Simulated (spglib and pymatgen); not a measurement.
Space group P6₃/mmc (No. 194); a = 4.457 Å, b = 4.457 Å, c = 7.279 Å, α = 90.00°, β = 90.00°, γ = 120.00°

| atom | site | symmetry | x | y | z |
|---|---|---|---|---|---|
| Tm | 2a | -3m. | 0.0000 | 0.0000 | 0.0000 |
| Cu | 2c | -6m2 | 0.3333 | 0.6667 | 0.2500 |
| Sn | 2d | -6m2 | 0.6667 | 0.3333 | 0.2500 |

Question: List all atoms of the conventional cell.

Answer: 6 atoms, in fractional coordinates:

| atom | x | y | z |
|---|---|---|---|
| Tm | 0.0000 | 0.0000 | 0.0000 |
| Tm | 0.0000 | 0.0000 | 0.5000 |
| Cu | 0.3333 | 0.6667 | 0.2500 |
| Cu | 0.6667 | 0.3333 | 0.7500 |
| Sn | 0.3333 | 0.6667 | 0.7500 |
| Sn | 0.6667 | 0.3333 | 0.2500 |

Structure: Materials Project mp-1077167, relaxed with DFT. Analysis: spglib and pymatgen, 0.01 Å.
